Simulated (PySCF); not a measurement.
Gas-phase reaction: C3H4 (allene) + C → 2 C2H2 (acetylene)

Energies from PySCF, thermal terms from the rigid-rotor harmonic-oscillator model, ideal gas at 1 bar. The comparison is the NASA 1993 polynomial table, which mixes measured and estimated data. † marks an energy on the PBE0/def2-TZVP geometry and frequencies; other levels use their own. Open shells (unrestricted): C (multiplicity 3); the rest are closed-shell singlets. Spin-orbit splitting is ignored; it lowers the true energy and changes the entropy of C.

r2SCAN/def2-TZVP† gives ΔH°(298 K) = -410.8 kJ.

Question: What does PBE/def2-SVP give, and where does the table lie?

Answer: PBE/def2-SVP: -431.4 kJ. Table: -451.2 kJ.
